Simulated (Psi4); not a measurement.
C2H8O2Si (SMILES CCO[SiH2]O), singlet, at a GFN2-xTB geometry, atoms displaced at random by about 0.03 Å a coordinate; TPSS/6-31G, gradient in Psi4.

Here is a job for Psi4.
```
memory 2 GB

molecule {
0 1
  Si    1.05105601    0.12524328    0.79071727
  O     2.11623516    0.12803894   -0.47610735
  O    -0.49615488   -0.25481886    0.39696915
  C    -1.27892378    0.43494338   -0.50583633
  C    -2.46561471   -0.50909568   -0.86089334
  H     1.30377559    1.47496272    1.29524162
  H     1.28443185   -1.01941547    1.80388000
  H     2.24512399   -0.65282304   -1.05264048
  H    -0.74318941    0.63775894   -1.44267771
  H    -1.66346384    1.34700016   -0.11192478
  H    -3.20843934   -0.03265604   -1.59038307
  H    -2.16498124   -1.41589849   -1.25039811
  H    -2.98193394   -0.69986817    0.05845627
symmetry c1
no_reorient
no_com
}

set basis 6-31g

gradient('tpss')
print_variables()
```

What does Psi4 print? Leave out banner, timings and long lists.


```
gradient() will perform analytic gradient computation.

   => Loading Basis Set <=

    Name: 6-31G
    Role: ORBITAL
    Keyword: BASIS

         ---------------------------------------------------------
                                   SCF
               by Justin Turney, Rob Parrish, Andy Simmonett
                          and Daniel G. A. Smith
                              RKS Reference
         ---------------------------------------------------------

  ==> Geometry <==

    Molecular point group: c1
    Full point group: C1

    Geometry (in Angstrom), charge = 0, multiplicity = 1:

       Center              X                  Y                   Z               Mass
    ------------   -----------------  -----------------  -----------------  -----------------
         SI           1.051056010000     0.125243280000     0.790717270000    27.976926534650
         O            2.116235160000     0.128038940000    -0.476107350000    15.994914619570
         O           -0.496154880000    -0.254818860000     0.396969150000    15.994914619570
         C           -1.278923780000     0.434943380000    -0.505836330000    12.000000000000
         C           -2.465614710000    -0.509095680000    -0.860893340000    12.000000000000
         H            1.303775590000     1.474962720000     1.295241620000     1.007825032230
         H            1.284431850000    -1.019415470000     1.803880000000     1.007825032230
         H            2.245123990000    -0.652823040000    -1.052640480000     1.007825032230
         H           -0.743189410000     0.637758940000    -1.442677710000     1.007825032230
         H           -1.663463840000     1.347000160000    -0.111924780000     1.007825032230
         H           -3.208439340000    -0.032656040000    -1.590383070000     1.007825032230
         H           -2.164981240000    -1.415898490000    -1.250398110000     1.007825032230
         H           -2.981933940000    -0.699868170000     0.058456270000     1.007825032230

  Running in c1 symmetry.

  Rotational constants: A =      0.33632  B =      0.06435  C =      0.05922 [cm^-1]
  Rotational constants: A =  10082.52833  B =   1929.11821  C =   1775.27369 [MHz]
  Nuclear repulsion =  246.787962839283068

  Charge       = 0
  Multiplicity = 1
  Electrons    = 50
  Nalpha       = 25
  Nbeta        = 25

  ==> Algorithm <==

  SCF Algorithm Type is DF.
  DIIS enabled.
  MOM disabled.
  Fractional occupation disabled.
  Guess Type is SAD.
  Energy threshold   = 1.00e-08
  Density threshold  = 1.00e-08
  Integral threshold = 1.00e-12

  ==> Primary Basis <==

  Basis Set: 6-31G
    Blend: 6-31G
    Number of shells: 43
    Number of basis functions: 65
    Number of Cartesian functions: 65
    Spherical Harmonics?: false
    Max angular momentum: 1

  ==> DFT Potential <==

   => LibXC <=

    Version 7.1.2
    S. Lehtola, C. Steigemann, M. J. T. Oliveira, and M. A. L. Marques,  SoftwareX 7, 1–5 (2018) (10.1016/j.softx.2017.11.002)

   => Composite Functional: TPSS <=

    TPSS Meta-GGA XC Functional

    J. Tao, et al., Phys. Rev. Lett., 91, 146401, 2003

    Deriv               =              1
    GGA                 =           TRUE
    Meta                =           TRUE

    Exchange Hybrid     =          FALSE
    MP2 Hybrid          =          FALSE

   => Exchange Functionals <=

    1.0000   XC_MGGA_X_TPSS

   => Correlation Functionals <=

    1.0000   XC_MGGA_C_TPSS

   => LibXC Density Thresholds  <==

    XC_MGGA_C_TPSS:  1.00E-15
    XC_MGGA_X_TPSS:  1.00E-15

   => Molecular Quadrature <=

    Radial Scheme          =       TREUTLER
    Pruning Scheme         =           NONE
    Nuclear Scheme         =       TREUTLER

    Blocking Scheme        =         OCTREE
    BS radius alpha        =              1
    Pruning alpha          =              1
    Radial Points          =             75
    Spherical Points       =            302
    Total Points           =         278971
[...]
  @DF-RKS Final Energy:  -520.93105361742187
    Total Energy =                       -520.9310536174218669
[...]
         H            2.245123990000    -0.652823040000    -1.052640480000     1.007825032230
         H           -0.743189410000     0.637758940000    -1.442677710000     1.007825032230
         H           -1.663463840000     1.347000160000    -0.111924780000     1.007825032230
         H           -3.208439340000    -0.032656040000    -1.590383070000     1.007825032230
         H           -2.164981240000    -1.415898490000    -1.250398110000     1.007825032230
         H           -2.981933940000    -0.699868170000     0.058456270000     1.007825032230

  Nuclear repulsion =  246.787962839283068

  ==> Basis Set <==

  Basis Set: 6-31G
    Blend: 6-31G
    Number of shells: 43
    Number of basis functions: 65
    Number of Cartesian functions: 65
    Spherical Harmonics?: false
    Max angular momentum: 1

  ==> DFJKGrad: Density-Fitted SCF Gradients <==

    Gradient:                    1
    J tasked:                  Yes
    K tasked:                   No
    wK tasked:                  No
    Integrals threads:           1
    Schwarz Cutoff:          1E-12
    Fitting Condition:       1E-10

   => Auxiliary Basis Set <=

  Basis Set: (6-31G AUX)
    Blend: CC-PVDZ-JKFIT
    Number of shells: 204
    Number of basis functions: 654
    Number of Cartesian functions: 654
    Spherical Harmonics?: false
    Max angular momentum: 3

  ==> DFT Potential <==

   => LibXC <=

    Version 7.1.2
    S. Lehtola, C. Steigemann, M. J. T. Oliveira, and M. A. L. Marques,  SoftwareX 7, 1–5 (2018) (10.1016/j.softx.2017.11.002)

   => Composite Functional: TPSS <=

    TPSS Meta-GGA XC Functional

    J. Tao, et al., Phys. Rev. Lett., 91, 146401, 2003

    Deriv               =              1
    GGA                 =           TRUE
    Meta                =           TRUE

    Exchange Hybrid     =          FALSE
    MP2 Hybrid          =          FALSE

   => Exchange Functionals <=

    1.0000   XC_MGGA_X_TPSS

   => Correlation Functionals <=

    1.0000   XC_MGGA_C_TPSS

   => LibXC Density Thresholds  <==

    XC_MGGA_C_TPSS:  1.00E-15
    XC_MGGA_X_TPSS:  1.00E-15

   => Molecular Quadrature <=

    Radial Scheme          =       TREUTLER
    Pruning Scheme         =           NONE
    Nuclear Scheme         =       TREUTLER

    Blocking Scheme        =         OCTREE
    BS radius alpha        =              1
    Pruning alpha          =              1
    Radial Points          =             75
    Spherical Points       =            302
    Total Points           =         278971
    Total Blocks           =           2089
    Max Points             =            256
    Max Functions          =             63
    Weights Tolerance      =       1.00E-15

  -Total Gradient:
     Atom            X                  Y                   Z
    ------   -----------------  -----------------  -----------------
       1       -0.029941540365     0.016113664215    -0.062327695872
       2       -0.025875624875     0.007054568302     0.038966835063
       3        0.015397563462     0.024589675208    -0.018955051252
       4        0.042772992401     0.014440154555     0.058673509149
       5        0.025922304494    -0.061555190748     0.002045711252
       6        0.003266163151    -0.011267224700    -0.007081446431
       7       -0.002456246019    -0.013059025816     0.007595840568
       8       -0.003594866990    -0.002147022136     0.000975706497
       9       -0.004987701149    -0.005623210426     0.000796766617
      10        0.005875751147    -0.021497529841    -0.010320183733
      11       -0.018186895233     0.007441849623    -0.016057995850
      12       -0.020544779988     0.041264495280     0.020172860241
      13        0.012284193538     0.004439015915    -0.014434945971

  Variable Map:
  ----------------------------------------------------------------------------
[...]
  Array Variable Map:
  ----------------------------------------------------------------------------
[...]
[...]
```
